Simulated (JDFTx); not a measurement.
```json
{
 "surface": "Li2Pd(0001), Pd outermost, slab composition Li6Pd4",
 "bulk": "Li2Pd, P6/mmm, lattice of mp-728 (not re-optimised)",
 "slab": "10 atoms in 7 planes, 1x1, 7.9 Å between the outermost planes",
 "in-plane cell": "4.205 × 4.205 Å, 15.31 Å²",
 "cell_height": "24.0 Å",
 "sampling": "6×6×1 k mesh, Fermi smearing 0.01 Ha, no spin polarisation"
}
```

Whether this polymorph is the ambient one wasn't checked.

Profiles through the double layer of this slab, charged, in linear PCM (GLSSA13), water, 2 M NaCl; PBE, GBRV ultrasoft potentials, plane waves to 20/100 Ha, a modified build of JDFTx. z is the height above the outermost atoms, φ the plane-averaged electrostatic potential energy of an electron (zero in the bulk liquid), ρ_b the bound charge of solvent and ions, s the cavity shape function (0 in the solid, 1 in the liquid).

| z (Å) | n (e/Å³) | s | φ (eV) | ρ_b (10⁻³ e/Å³) |
|---|---|---|---|---|
| 0.87 | 0.1213 | 0.00 | -0.799 | 0.62 |
| 1.33 | 0.0283 | 0.00 | -0.290 | 4.12 |
| 1.78 | 0.0083 | 0.08 | -0.019 | 2.72 |
| 2.24 | 0.0027 | 0.50 | 0.023 | 1.78 |
| 2.70 | 0.0009 | 0.94 | 0.019 | 1.03 |
| 3.15 | 0.0003 | 1.00 | 0.015 | 0.38 |
| 3.61 | 0.0001 | 1.00 | 0.013 | 0.14 |
| 4.07 | 0.0000 | 1.00 | 0.010 | 0.06 |
| 4.53 | 0.0000 | 1.00 | 0.008 | 0.03 |
| 4.98 | 0.0000 | 1.00 | 0.007 | 0.01 |
| 5.44 | 0.0000 | 1.00 | 0.005 | 0.01 |
| 5.90 | 0.0000 | 1.00 | 0.004 | 0.01 |
| 6.35 | 0.0000 | 1.00 | 0.004 | 0.00 |
| 6.81 | 0.0000 | 1.00 | 0.003 | 0.00 |
| 7.27 | 0.0000 | 1.00 | 0.002 | 0.00 |
| 7.73 | 0.0000 | 1.00 | 0.002 | 0.00 |

Task: Is the electrode positively or negatively charged, and roughly by how much?

Result: Negatively: σ = -8.0 μC/cm² per face. The liquid's bound charge is of the opposite sign overall, and far from the surface φ decays with the screening length (2.1 Å).
